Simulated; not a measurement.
# Stack of W2NOS MXene under honeycomb AsN, unshifted in a perpendicular field, part 2 of 3

Aim: how the stack of W2NOS MXene under honeycomb AsN, unshifted screens a field along its normal, and what the field does to its bands. A positive field points along +c.

Plane-wave DFT, PBE-D3(BJ), built-in PAW (the session's first sound run).

So far. Step 2 (Relaxation): The lattice constant a goes from 3.017 to 2.931 Å.

**3. Single point, field 0, start network**

A sawtooth potential applies the field, turning back in the middle of the vacuum. With the dipole correction the typed value is the field outside the slab. The induced dipole is small, so the SCF threshold is tight.

The cell differs from the one that the last finished run ended in (c 49.787 → 27.686 Å).

Contents of input.yaml:

```yaml
crystal:
  lattice:
    - [2.9305296489, 0.0, 0.0]
    - [-1.4652648244, 2.5379131225, 0.0]
    - [0.0, 0.0, 27.6857695214]
  atoms:
    - { symbol: S, position: [0.3333333333, 0.6666666667, 0.3250767508] }
    - { symbol: W, position: [0.6666666667, 0.3333333333, 0.3853921232] }
    - { symbol: "N", position: [0.0, 0.0, 0.4411306789] }
    - { symbol: W, position: [0.3333333333, 0.6666666667, 0.4892945046] }
    - { symbol: O, position: [0.6666666667, 0.3333333333, 0.5322548323] }
    - { symbol: "N", position: [0.6666666667, 0.3333333333, 0.6403485648] }
    - { symbol: As, position: [0.3333333333, 0.6666666667, 0.6749232492] }
kpoints:
  mp_grid: { grid: [18, 18, 1] }
  band_path:
    path: [[0, 0, 0], [0.5, 0, 0], [0.33333333, 0.33333333, 0], [0, 0, 0]]
    npoints: 16
hamiltonian:
  xc: pbe
  dispersion: d3bj
scf:
  occupations: { method: fermi_dirac, width: 0.02585 }
  convergence: { dr2_threshold: 1.0e-10 }
efield:
  axis: 3
  dipole_correction: true
  ramp_position: 0.97
  ramp_width: 0.06
  amplitude: 0
output:
  dos: { projected: true, e_range: [-6, 5] }
  bader: true
  write_potential: true
  write_density: true
  volumetric_format: npy
  elf: true
```

Launch:

```
$ dft run input.yaml --threads 4 --pin off --max-ram 6144MiB --backend cpu --events-out ev --progress --plain --runs-dir out
```

Numbers of over 12 decimals in the logs are rounded to 6 here.

Output:

```text
[...]
Crystal: 7 atoms, lattice volume = 205.911 Å³
Basis set: ecut = 420 eV, 3981 PW (Γ)
Bands: 40, of which v1, the nominal top of the filled ones, is band 33 counted from 1 (32 counted from 0)
Symmetry: 6 space group operations
[...]
k-points: 37 of 324 (time reversal used)
[...]
SCF iter   1: F=—  HF=-27864.104553 eV  |F-HF|=—  |Δ(HF+E_count)|=         —  Δρ=4.74e-3  dr2=5.98e-2  ethr=1.77e-3  p=0.002 e·Å  D=1.77e-3 V/Å  ΔV_dip=-0.05 eV  dr2_dipole=2.49e-3  V_vac-E_F(+/−)=5.12/5.17 eV  ⟨swp⟩=9.2  Hψ=7605  notcnv=0
efield: sawtooth ramp at fractional position 0.9700 (set: `efield.ramp_position`, or a place that a band, a saddle search or an elastic batch's reference lends), width 0.0600; the density the first Hamiltonian is built on has a dipole p = 0.002 e·Å; the dipole correction subtracts the counter field D = 1.77e-3 V/Å, which shifts the + side's vacuum level by -0.05 eV against the − side's; the planar-averaged density in the ramp window peaks in size at 2.2e-5 e/Å³
[...]
SCF iter   2: F=—  HF=-27864.096063 eV  |F-HF|=—  |Δ(HF+E_count)|=   8.49e-3  Δρ=2.40e-3  dr2=1.97e-2  ethr=9.19e-5  p=0.026 e·Å  D=2.31e-2 V/Å  ΔV_dip=-0.64 eV  dr2_dipole=3.78e-4  V_vac-E_F(+/−)=4.11/4.75 eV  ⟨swp⟩=3.5  Hψ=3473  notcnv=0  defer=59
[...]
SCF iter  12: F=-27864.090697 eV  HF=-27864.090697 eV  |F-HF|=2.55e-11  |Δ(HF+E_count)|=  4.37e-11  Δρ=1.10e-7  dr2=5.87e-11  ethr=1.00e-12  p=0.033 e·Å  D=2.87e-2 V/Å  ΔV_dip=-0.79 eV  dr2_dipole=6.89e-13  V_vac-E_F(+/−)=4.07/4.86 eV  ⟨swp⟩=9.8  Hψ=5650  notcnv=0
SCF 1 converged in 12 iterations: F = -27864.090697 eV  dr2 = 5.87e-11
[...]
NSCF: frozen V_eff on 49 k-points
efield: sawtooth ramp at fractional position 0.9700 (kept from the solve that this one continues, or follows in the run), width 0.0600; the density the first Hamiltonian is built on has a dipole p = 0.033 e·Å; the dipole correction subtracts the counter field D = 2.87e-2 V/Å, which shifts the + side's vacuum level by -0.79 eV against the − side's; the planar-averaged density in the ramp window peaks in size at 2.0e-6 e/Å³
[...]
SCF converged after 12 iterations
Free energy (F): -27864.090697 eV
[...]
Internal energy: -27864.083017 eV  (E = F + TS)
E sigma→0 (E₀):  -27864.086857 eV
Entropy (-TS):   -0.007680 eV (-1.097 meV/atom)
Fermi energy:    3.868268 eV
Dipole field:    D = 0.028688 V/Å  (p = 0.032645 e·Å, saw-weighted, corrected)
Work function:   Φ+ = 4.0675 eV   Φ− = 4.8617 eV
Levels:          The Fermi level and band energies are counted from a zero that moves with the ramp; work functions are not
[...]
--- Band table (eV; the first three rows and the last of 37) ---
  k-point 0: bands = [... 29 lower, 2.0910, 2.0910, 3.2169, 3.2169, 3.9717, 3.9717, 4.1305, 5.0799, ... 3 higher]
  k-point 1: bands = [... 29 lower, 1.9787, 2.0409, 3.2524, 3.3760, 3.8899, 3.9851, 4.1817, 5.3340, ... 3 higher]
  k-point 2: bands = [... 29 lower, 1.8197, 2.0748, 3.1515, 3.5733, 3.7483, 4.1712, 4.3545, 5.8575, ... 3 higher]
  k-point 36: bands = [... 29 lower, 0.9030, 3.4156, 3.8386, 4.6934, 4.6989, 4.7946, 4.8907, 5.7867, ... 3 higher]
--- Bader charges: 7 sites ---
  site symbol  charge [e]  shift [e]
     0      S     -0.6276     0.0028
     1      W      1.3265     0.0041
     2      N     -1.6025     0.0026
     3      W      1.9796     0.0015
     4      O     -1.0817     0.0001
     5      N     -1.1590     0.0106
     6     As      1.1648     0.0106
  estimated error of the sums over rays = 5.7e-4 e
```

Wall time 27 s (4 threads of Arm Neoverse V2, shared host); peak memory 0.76 GiB; 1.8 min of CPU time.

The column dr2 measures how far the density is from self-consistency, as an energy; F and HF (Harris–Foulkes) agree once it is small.

Numbers from this step:

* energy at zero smearing: -27864.0869 eV
* work function, upper face: 4.068 eV
* work function, lower face: 4.862 eV
* dipole along the normal: 0.03264 e·Å
* step between the vacuum levels: -0.7942 eV

Running mean over a fixed 2.7 Å (it still follows the layers) of the planar mean; the ramp of the sawtooth is left out. Table of electron's electrostatic potential energy less the Fermi level by z:

z (Å), electron's electrostatic potential energy less the Fermi level (eV) and a bar from the least value:
```
        4        4.9 ##############################
        5        4.9 ##############################
        6        4.8 ##############################
        7        3.9 ############################
        8       -1.2 ####################
        9       -6.9 ###########
       10      -13.5 #
       11      -12.9 ##
       12      -12.7 ##
       13      -13.9 
       14      -12.7 ##
       15       -4.6 ###############
       16        2.1 ##########################
       17       -1.3 ####################
       18       -5.7 #############
       19       -5.4 ##############
       20       -0.1 ######################
       21        3.4 ############################
       22        4.0 #############################
       23        4.1 #############################
       24        4.1 #############################
```

The density of states has structure finer than the step of the table below, so its rows give means over 0.2 eV, whole bins alone (the curve runs from -6 to 1.99 eV). Peaks (eV: height): -5.97: 6.61, -5.86: 7.61, -5.50: 10.7, -4.98: 9.49, -4.84: 7.94, -4.13: 8.52, -1.75: 7.52.

Density of states against energy, zero at the Fermi level; means over each step:

energy (eV), density of states (states/eV a cell) and a bar from the least value:
```
     -5.8        4.8 ##################
     -5.6        3.2 #########
     -5.4        6.0 #########################
     -5.2        4.0 ##############
     -5.0        6.9 ##############################
     -4.8        4.6 #################
     -4.6        4.4 ################
     -4.4        4.1 ###############
     -4.2        4.7 ##################
     -4.0        3.5 ###########
     -3.8        1.8 ##
     -3.6        1.6 #
     -3.4        1.6 #
     -3.2        2.2 ####
     -3.0        1.4 
     -2.8        2.7 #######
     -2.6        1.9 ##
     -2.4        2.7 #######
     -2.2        4.0 ##############
     -2.0        3.9 #############
     -1.8        5.0 ###################
     -1.6        2.2 ####
     -1.4        1.6 #
     -1.2        1.6 #
     -1.0        2.5 ######
     -0.8        3.3 ##########
     -0.6        1.5 
     -0.4        3.0 #########
     -0.2        1.4 
      0.0        2.7 #######
      0.2        2.4 #####
      0.4        3.0 #########
      0.6        3.5 ###########
      0.8        3.2 #########
      1.0        2.6 ######
      1.2        3.2 ##########
      1.4        3.9 ##############
      1.6        2.8 ########
      1.8        2.9 ########
```

Projected DOS per atom over height of the atomic layer and energy from the Fermi level. Layers: S W N W O N As from below.

Values in states/eV, 22 rows by 7 columns, each cell a mean:
```
0.15 0.75 0.08 0.99 0.09 0.32 0.51
0.14 0.73 0.13 1.04 0.10 0.54 0.61
0.11 0.58 0.16 0.84 0.12 0.50 0.53
0.15 0.83 0.26 1.09 0.18 0.37 0.37
0.12 0.78 0.27 1.05 0.19 0.17 0.16
0.14 0.96 0.23 0.90 0.18 0.00 0.00
0.17 0.72 0.27 0.95 0.20 0.00 0.00
0.24 0.76 0.20 1.01 0.23 0.01 0.01
0.16 0.58 0.19 0.83 0.24 0.01 0.01
0.20 0.52 0.18 0.60 0.22 0.08 0.04
0.50 0.85 0.23 0.26 0.21 1.47 0.66
1.05 0.97 0.25 0.22 0.19 0.66 0.43
0.50 0.41 0.06 0.06 0.05 0.47 0.50
0.54 0.44 0.04 0.05 0.05 0.40 0.56
0.92 0.52 0.07 0.04 0.07 0.25 0.05
0.64 0.25 0.12 0.02 0.14 0.32 0.07
0.90 0.48 0.62 0.11 0.84 0.45 0.14
0.63 0.56 0.73 0.22 1.17 0.64 0.26
0.75 0.69 0.55 0.24 1.10 0.75 0.35
0.75 0.70 0.41 0.40 1.51 1.15 0.63
0.44 0.45 0.39 0.64 1.72 0.64 0.39
0.70 0.69 0.85 0.67 0.93 0.54 0.39
```
Columns: height of the atomic layer (Å) from 9 to 18.7 (not evenly spaced); rows upwards: energy from the Fermi level (eV) from -5.96 to 1.96.

The electronic bands at the labelled points (eV, zero at the Fermi level):

```
  point  band 29  band 30  band 31  band 32  band 33  band 34  band 35  band 36
      Γ    -1.98    -1.78    -1.78    -0.65    -0.65     0.10     0.10     0.26
halfway    -2.40    -2.21    -1.73    -0.95    -0.20     0.29     1.12     1.41
      M    -3.14    -2.94    -2.39    -1.66     0.37     2.20     2.39     2.85
halfway    -3.71    -2.87    -1.74    -0.78     1.11     1.19     1.67     2.05
      K    -4.03    -2.97    -0.45    -0.03     0.83     0.83     0.93     1.02
halfway    -3.02    -1.72    -1.46    -1.06    -0.20     0.09     1.54     2.04
      Γ    -1.98    -1.78    -1.78    -0.65    -0.65     0.10     0.10     0.26
```

Valence density in the ca plane at fractional y = 0.333, with atoms of W and O and N within 0.2 Å of it. It is the smooth field of the valence electrons, not physical close to the nuclei.

Ten steps, logarithmic in the rise over the least value, from '0' (0.0 e/Å³) to '9' (6.9 e/Å³), each cell a mean:
```
00000123344677643333445664210235654322100000
00000012335899853223346897411357875321000000
00000012235899863222347998411368875321000000
00000012335799853223346886311257765321000000
00000123444577643333445554200135554332100000
00000134444444334444554332100012344432100000
00000234554433334555664321000012344443100000
00000134444444434444554332100023444432100000
```
Columns run along c (16.0 Å, from fractional 0.22 to 0.80 of the cell), rows up along a (2.9 Å). Atoms in or near the plane, at fractional coordinates: W at (0.39, 0.67), O at (0.53, 0.67), N at (0.64, 0.67).

ELF in the ca plane at fractional y = 0.333, with atoms of W and O and N within 0.2 Å of it. It is the smooth field of the valence electrons, not physical close to the nuclei.

Ten even steps from '0' (0.00) to '9' (0.90), each cell a mean:
```
56631332222588740168887543321000000000000000
75662111224878960189757521000000000000000000
61473111225746971289616620000000000000000000
76762111224778960189868531100000000000000000
46522332222477630057887544421000000000000000
23224663233222200012344567763100000000000000
33335773244210000000123567874200000000000000
23223663232233210013455556753100000000000000
```
Columns run along c (16.0 Å, from fractional 0.37 to 0.95 of the cell), rows up along a (2.9 Å). Atoms in or near the plane, at fractional coordinates: W at (0.39, 0.67), O at (0.53, 0.67), N at (0.64, 0.67).

Electrostatic potential energy in the ca plane at fractional y = 0.333, with atoms of W and O and N within 0.2 Å of it. With pseudopotentials it is smooth inside the atoms' cores, unlike the true potential.

Values in eV, 5 rows by 16 columns, each cell a mean:
```
-41 -13   2  -3 -14   5   9 -14  -4   4   8   8   8   8   8   8
-54 -25   4   1 -41  -5   8 -43 -12   6   8   8   8   8   8   8
-41 -13   2  -3 -14   5   9 -14  -4   4   8   8   8   8   8   8
 -4   1  -2 -17   0   9   9   4 -10   1   8   8   8   8   8   8
 -4   1  -2 -17   0   9   9   4 -10   1   8   8   8   8   8   8
```
Columns run along c (16.0 Å, from fractional 0.37 to 0.95 of the cell; values clipped at the 3rd and 97th percentile), rows up along a (2.9 Å). Atoms in or near the plane, at fractional coordinates: W at (0.39, 0.67), O at (0.53, 0.67), N at (0.64, 0.67).

The work function of the upper face is 4.07 eV.

**4. Atoms held, field 0.05 V/Å**

Edit input.yaml of step 3 so:

```diff
@@ -29,6 +29,4 @@
   ramp_width: 0.06
-  amplitude: 0
+  amplitude: 0.05
 output:
-  dos: { projected: true, e_range: [-6, 5] }
-  bader: true
   write_potential: true
@@ -36,2 +34 @@
   volumetric_format: npy
-  elf: true
```

Output:

```text
[...]
Crystal: 7 atoms, lattice volume = 205.911 Å³
Basis set: ecut = 420 eV, 3981 PW (Γ)
Bands: 40, of which v1, the nominal top of the filled ones, is band 33 counted from 1 (32 counted from 0)
Symmetry: 6 space group operations
[...]
k-points: 37 of 324 (time reversal used)
[...]
k-point 0: bands = [... 29 lower, 2.0660, 2.0660, 3.1918, 3.1918, 3.9461, 3.9461, 4.1080, 5.1357, ... 3 higher]
  k-point 1: bands = [... 29 lower, 1.9534, 2.0462, 3.2275, 3.3511, 3.8645, 3.9596, 4.1592, 5.3905, ... 3 higher]
  k-point 2: bands = [... 29 lower, 1.7938, 2.0923, 3.1270, 3.5484, 3.7236, 4.1460, 4.3314, 5.9149, ... 3 higher]
  k-point 36: bands = [... 29 lower, 0.9529, 3.3902, 3.8125, 4.6695, 4.6735, 4.7704, 4.9391, 5.7607, ... 3 higher]
[key lines of the parts left out:]
SCF converged after 31 iterations
Free energy (F): -27864.092881 eV
Fermi energy:    3.843431 eV
Dipole field:    D = 0.048090 V/Å  (p = 0.054724 e·Å, saw-weighted, corrected)
```

It took 26 s on 4 threads; peak memory 0.73 GiB; 1.7 min of CPU time.

The dipole is 0.0547 e·Å, 0.0221 e·Å from its value without field.

**5. Single point, field -0.05 V/Å**

Edit input.yaml of step 4 so:

```diff
@@ -29,3 +29,3 @@
   ramp_width: 0.06
-  amplitude: 0.05
+  amplitude: -0.05
 output:
```

Output:

```text
[...]
Crystal: 7 atoms, lattice volume = 205.911 Å³
Basis set: ecut = 420 eV, 3981 PW (Γ)
Bands: 40, of which v1, the nominal top of the filled ones, is band 33 counted from 1 (32 counted from 0)
Symmetry: 6 space group operations
[...]
k-points: 37 of 324 (time reversal used)
[...]
k-point 0: bands = [... 29 lower, 2.1161, 2.1161, 3.2421, 3.2421, 3.9973, 3.9973, 4.1529, 5.0232, ... 3 higher]
  k-point 1: bands = [... 29 lower, 2.0041, 2.0432, 3.2774, 3.4010, 3.9154, 4.0107, 4.2043, 5.2766, ... 3 higher]
  k-point 2: bands = [... 29 lower, 1.8456, 2.0650, 3.1762, 3.5984, 3.7732, 4.1965, 4.3776, 5.7986, ... 3 higher]
  k-point 36: bands = [... 29 lower, 0.8526, 3.4411, 3.8648, 4.7173, 4.7230, 4.8188, 4.8429, 5.8128, ... 3 higher]
[key lines of the parts left out:]
SCF converged after 17 iterations
Free energy (F): -27864.089616 eV
Fermi energy:    3.893158 eV
Dipole field:    D = 0.009307 V/Å  (p = 0.010591 e·Å, saw-weighted, corrected)
```

The job ended after 22 s (4 threads; peak memory 0.73 GiB; 85 s of CPU time).

The dipole is 0.0106 e·Å, -0.0221 e·Å from its value without field.

**6. Single point, field 0.1 V/Å**

Edit input.yaml of step 5 so:

```diff
@@ -27,5 +27,5 @@
   dipole_correction: true
-  ramp_position: 0.97
-  ramp_width: 0.06
-  amplitude: -0.05
+  ramp_position: 0.9599
+  ramp_width: 0.0852
+  amplitude: 0.1
 output:
```

Output:

```text
[...]
Crystal: 7 atoms, lattice volume = 205.911 Å³
Basis set: ecut = 420 eV, 3981 PW (Γ)
Bands: 40, of which v1, the nominal top of the filled ones, is band 33 counted from 1 (32 counted from 0)
Symmetry: 6 space group operations
[...]
k-points: 37 of 324 (time reversal used)
[...]
k-point 0: bands = [... 29 lower, 2.0389, 2.0389, 3.1646, 3.1646, 3.9184, 3.9184, 4.0835, 5.1883, ... 3 higher]
  k-point 1: bands = [... 29 lower, 1.9259, 2.0574, 3.2004, 3.3240, 3.8369, 3.9319, 4.1345, 5.4437, ... 3 higher]
  k-point 2: bands = [... 29 lower, 1.7658, 2.1139, 3.1003, 3.5212, 3.6967, 4.1187, 4.3062, 5.9682, ... 3 higher]
  k-point 36: bands = [... 29 lower, 0.9998, 3.3627, 3.7843, 4.6435, 4.6457, 4.7441, 4.9851, 5.7326, ... 3 higher]
[key lines of the parts left out:]
SCF converged after 34 iterations
Free energy (F): -27864.096169 eV
Fermi energy:    3.816463 eV
Dipole field:    D = 0.067510 V/Å  (p = 0.076823 e·Å, saw-weighted, corrected)
```

Wall time 29 s (4 threads); peak memory 0.73 GiB.

The dipole is 0.0768 e·Å, 0.0442 e·Å from its value without field.

**7. Single point, field 0.2 V/Å**

Edit input.yaml of step 6 so:

```diff
@@ -29,3 +29,3 @@
   ramp_width: 0.0852
-  amplitude: 0.1
+  amplitude: 0.2
 output:
```

Output:

```text
[...]
Crystal: 7 atoms, lattice volume = 205.911 Å³
Basis set: ecut = 420 eV, 3981 PW (Γ)
Bands: 40, of which v1, the nominal top of the filled ones, is band 33 counted from 1 (32 counted from 0)
Symmetry: 6 space group operations
[...]
k-points: 37 of 324 (time reversal used)
[...]
k-point 0: bands = [... 29 lower, 1.9855, 2.0127, 3.1111, 3.1111, 3.8640, 3.8640, 4.0352, 5.2907, ... 3 higher]
  k-point 1: bands = [... 29 lower, 1.8719, 2.0995, 3.1473, 3.2708, 3.7827, 3.8776, 4.0861, 5.5469, ... 3 higher]
  k-point 2: bands = [... 29 lower, 1.7141, 2.1697, 3.0481, 3.4679, 3.6439, 4.0650, 4.2568, 6.0638, ... 3 higher]
  k-point 36: bands = [... 29 lower, 1.0918, 3.3085, 3.7288, 4.5904, 4.5924, 4.6924, 5.0755, 5.6773, ... 3 higher]
[key lines of the parts left out:]
SCF converged after 24 iterations
Free energy (F): -27864.106066 eV
Fermi energy:    3.763454 eV
Dipole field:    D = 0.106451 V/Å  (p = 0.121135 e·Å, saw-weighted, corrected)
```

Run time: 24 s. Hardware: 4 threads; peak memory 0.74 GiB.

The dipole is 0.121 e·Å, 0.0885 e·Å from its value without field.

**8. Atoms held, field 0.3 V/Å**

Edit input.yaml of step 7 so:

```diff
@@ -27,6 +27,8 @@
   dipole_correction: true
-  ramp_position: 0.9599
-  ramp_width: 0.0852
-  amplitude: 0.2
+  ramp_position: 0.9573
+  ramp_width: 0.0904
+  amplitude: 0.3
 output:
+  dos: { projected: true, e_range: [-6, 5] }
+  bader: true
   write_potential: true
@@ -34 +36,2 @@
   volumetric_format: npy
+  elf: true
```

Output:

```text
[...]
Crystal: 7 atoms, lattice volume = 205.911 Å³
Basis set: ecut = 420 eV, 3981 PW (Γ)
Bands: 40, of which v1, the nominal top of the filled ones, is band 33 counted from 1 (32 counted from 0)
Symmetry: 6 space group operations
[...]
k-points: 37 of 324 (time reversal used)
[...]
k-point 36: bands = [... 29 lower, 1.1800, 3.2557, 3.6746, 4.5362, 4.5426, 4.6421, 5.1624, 5.6234, ... 3 higher]
--- Bader charges: 7 sites ---
  site symbol  charge [e]  shift [e]
     0      S     -0.6394     0.0028
     1      W      1.3259     0.0042
     2      N     -1.6028     0.0026
     3      W      1.9823     0.0015
     4      O     -1.0755     0.0001
     5      N     -1.1676     0.0106
     6     As      1.1771     0.0106
  estimated error of the sums over rays = 5.6e-4 e
[key lines of the parts left out:]
SCF converged after 24 iterations
Free energy (F): -27864.120403 eV
Fermi energy:    3.711800 eV
Dipole field:    D = 0.145571 V/Å  (p = 0.165650 e·Å, saw-weighted, corrected)
```

Elapsed: 37 s, on 4 threads; peak memory 0.74 GiB; 2.4 min of CPU time.

The dipole is 0.166 e·Å, 0.133 e·Å from its value without field.

[end of part 2 of 3]

[Logs are printed without paths, hosts, clocks, repeated set-up lines and the standing remarks that a program may print on its own settings, such as how far it seeks lower states.]

[Hosts, paths, dates, database ids (printed as entryN), source tags and the programs' standing remarks are cut or masked in the printed files.]

[Maps of the electrostatic potential energy from the program leave out the sawtooth potential of an applied field or a dipole correction, so their vacuum need not be flat; planar profiles and work functions include it.]

[The density of states shown here was stored with 400 of the rows of the run's finer table, so its peaks can read low, often by over a quarter, or be missed, and its means over a window can be off by a tenth or more.]
